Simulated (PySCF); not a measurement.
Gas-phase reaction: 2 SiCl₃NH₂ + H₂ ⇌ 2 HSiNH₂ + 6 Cl

Method: PySCF energies plus ideal-gas RRHO corrections (1 bar). † marks an energy on the PBE0/def2-TZVP geometry and frequencies; other levels use their own. CCSD(T) freezes the core. Open shells (unrestricted): Cl (multiplicity 2, electronic degeneracy 6); the rest are closed-shell singlets. Spin-orbit splitting is ignored; it lowers the true energy and changes the entropy of Cl. SiCl₃NH₂, HSiNH₂: computed as isolated molecules; such fragments, hydroxides, amides, oligomers or adducts are transient or little studied in the gas. CCSD(T) isn't extrapolated to the basis-set limit; its ΔH°(298 K) is 1899.3 kJ in def2-SVP and 2069.1 kJ in def2-TZVPP. The harmonic model lacks anharmonicity and excited electronic states, which grow with temperature; levels with a mode under 35 cm⁻¹ are left out. Internal rotation in SiCl₃NH₂, HSiNH₂ is treated as a harmonic vibration of one conformer, which makes the entropy rough.

```csv
level,"ΔE electronic, kJ","ΔH°(298 K), kJ","ΔS°(298 K), J/K","ΔG°(2000 K), kJ"
CCSD(T)/def2-SVP†,1908,1899,650,633
M06-2X/def2-TZVP†,2172,2164,650,898
PBE/def2-SVP,2114,2105,646,847
PBE/def2-TZVP†,2153,2144,650,878
PBE0/def2-SVP†,2098,2089,650,823
r2SCAN/def2-TZVP†,2207,2199,650,932
LDA/def2-TZVP†,2465,2456,650,1190
ωB97M-V/def2-TZVP†,2177,2168,650,902
ωB97X-V/def2-TZVP†,2173,2165,650,898
```
ΔH° is lowest at CCSD(T)/def2-SVP† and highest at LDA/def2-TZVP†. No reference value is set beside these.
